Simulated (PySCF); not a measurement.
Gas-phase reaction: 2 BH₃ + BF → BH₂F + 2 BH₂

Computed with PySCF and rigid-rotor harmonic-oscillator thermochemistry at 1 bar. † marks an energy on the PBE0/def2-TZVP geometry and frequencies; other levels use their own. CCSD(T) freezes the core. Open shells (unrestricted): BH₂ (multiplicity 2); the rest are closed-shell singlets. BH₂F: computed as isolated molecules; such fragments, hydroxides, amides, oligomers or adducts are transient or little studied in the gas. CCSD(T) isn't extrapolated to the basis-set limit.

```json
[
 {"level": "CCSD(T)/def2-TZVPP†", "ΔH°(298 K), kJ": "…"},
 {"level": "PBE/def2-SVP", "ΔH°(298 K), kJ": "…"},
 {"level": "PBE0/def2-SVP†", "ΔH°(298 K), kJ": "196"},
 {"level": "PBE0/def2-TZVP", "ΔH°(298 K), kJ": "206"},
 {"level": "r2SCAN/def2-TZVP†", "ΔH°(298 K), kJ": "…"},
 {"level": "ωB97X-V/def2-TZVP†", "ΔH°(298 K), kJ": "237"}
]
```

Question: Complete the blanks.

Answer: 
- CCSD(T)/def2-TZVPP†, ΔH°(298 K), kJ: 242
- PBE/def2-SVP, ΔH°(298 K), kJ: 203
- r2SCAN/def2-TZVP†, ΔH°(298 K), kJ: 191
